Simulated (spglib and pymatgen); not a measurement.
# SrNdCoO$_{4}$: a form to analyse

```
SrNdCoO4
1.0
   -1.91152     1.91152     6.26157
    1.91152    -1.91152     6.26157
    1.91152     1.91152    -6.26157
Sr Nd Co O
1 1 1 4
Direct
  0.64277   0.64277   0.00000
  0.36072   0.36072   0.00000
  0.00195   0.00195   0.00000
  0.83713   0.83713   0.00000
  0.17343   0.17343   0.00000
  0.99200   0.49200   0.50000
  0.49200   0.99200   0.50000
```

Q: Give the reciprocal lattice vectors (with 2π) and the volume of the Brillouin zone.

A: rows in 1/Å:
```
0.0000  1.6435  0.5017
1.6435  0.0000  0.5017
1.6435  1.6435  0.0000
```

Zone volume 2.710 Å⁻³.

Q: Reduce the Γ-centred 8×8×8 Monkhorst–Pack mesh by symmetry and time reversal: how many points are left?

A: 59 of 512.

Coordinates from mp-1218151 of the Materials Project (computed, not measured). Worked out with spglib and pymatgen to 0.01 Å.
